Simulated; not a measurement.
Trial structure: Ga(Me)3(NH3) (intended: bonds 3 C–Ga, 9 C–H, 1 Ga–N, 3 H–N), torsions set: C2-Ga1-C6-H7 = 60 deg, C2-Ga1-C10-H11 = 60 deg.

```xyz
17

Ga    -0.2769     0.1446     0.2267
C      0.0005     2.1405    -0.0987
H      1.0104     2.3743    -0.4528
H     -0.1478     2.7131     0.8226
H     -0.7027     2.5394    -0.8361
C      0.4337    -0.6541     1.9629
H     -0.0168    -0.1892     2.8454
H      1.5199    -0.5539     2.0554
H      0.2122    -1.7236     2.0271
C     -1.8238    -0.7843    -0.7258
H     -1.7233    -0.7084    -1.8122
H     -2.7953    -0.3516    -0.4693
H     -1.8672    -1.8529    -0.4927
N      1.3550    -0.6699    -1.1067
H      1.3238    -1.6853    -1.0816
H      2.2749    -0.3705    -0.7967
H      1.2232    -0.3686    -2.0676
```
Charge 0, spin multiplicity 1.

Q: What does the optimisation end at, by PBE0/def2-TZVP, restricted as run?

A: After 15 energy evaluations the energy has fallen by 8.01 kJ/mol and the intended bonds are there. The end point (C3v): minimum. The set torsions now read 76, 44°.

Final geometry:
Bond lengths (Å): Ga1–C2 1.998, Ga1–C6 1.998, Ga1–C10 1.998, Ga1–N14 2.192, C2–H3 1.094, C2–H4 1.094, C2–H5 1.094, C6–H7 1.094, C6–H8 1.094, C6–H9 1.094, C10–H11 1.094, C10–H12 1.094, C10–H13 1.094, N14–H15 1.014, N14–H16 1.014, N14–H17 1.014; angles (°): C2–Ga1–C6 117.8, C2–Ga1–C10 117.8, C2–Ga1–N14 98.6, C6–Ga1–C10 117.8, C6–Ga1–N14 98.6, C10–Ga1–N14 98.6, Ga1–C2–H3 112.3, Ga1–C2–H4 110.2, Ga1–C2–H5 112.3, H3–C2–H4 106.8, H3–C2–H5 108.0, H4–C2–H5 106.8, Ga1–C6–H7 110.2, Ga1–C6–H8 112.3, Ga1–C6–H9 112.3, H7–C6–H8 106.8, H7–C6–H9 106.8, H8–C6–H9 108.0, Ga1–C10–H11 112.3, Ga1–C10–H12 110.2, Ga1–C10–H13 112.3, H11–C10–H12 106.8, H11–C10–H13 108.0, H12–C10–H13 106.8, Ga1–N14–H15 110.8, Ga1–N14–H16 110.8, Ga1–N14–H17 110.8, H15–N14–H16 108.1, H15–N14–H17 108.1, H16–N14–H17 108.1.

Bonds are judged by distance (1.2 times the sum of covalent radii, 1.32 for bridging hydrogen, 1.5 where pieces are held stiffly; atoms across a flat four-ring of two O, N, S or halogen bridges, and doubly bridged s-block atoms, are not joined).
